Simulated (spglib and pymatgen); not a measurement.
# Cs(BH)₆: one structure

Space group Fm-3 (No. 202); a = 11.1994 Å, b = 11.1994 Å, c = 11.1994 Å, α = 90.00°, β = 90.00°, γ = 90.00°

```json
[
 {"atom": "Cs", "site": "8c", "symmetry": "23.", "x": "0.2500", "y": "0.2500", "z": "0.2500"},
 {"atom": "B", "site": "48h", "symmetry": "m..", "x": "0.0000", "y": "0.0791", "z": "0.1284"},
 {"atom": "H", "site": "48h", "symmetry": "m..", "x": "0.0000", "y": "0.1343", "z": "0.2201"}
]
```

Primitive lattice vectors (Å):
```
0.0000  5.5997  5.5997
5.5997  0.0000  5.5997
5.5997  5.5997  0.0000
```

**Question.** Give the reciprocal lattice vectors (with 2π) and the volume of the Brillouin zone.

**Answer.** rows in 1/Å:
```
-0.5610   0.5610   0.5610
 0.5610  -0.5610   0.5610
 0.5610   0.5610  -0.5610
```

Zone volume 0.7063 Å⁻³.

**Question.** How many irreducible k-points remain of a Γ-centred 8×8×8 mesh, with time reversal?

**Answer.** 35 of 512.

Structure: Materials Project mp-24136, relaxed with DFT. Analysis: spglib and pymatgen, 0.01 Å.
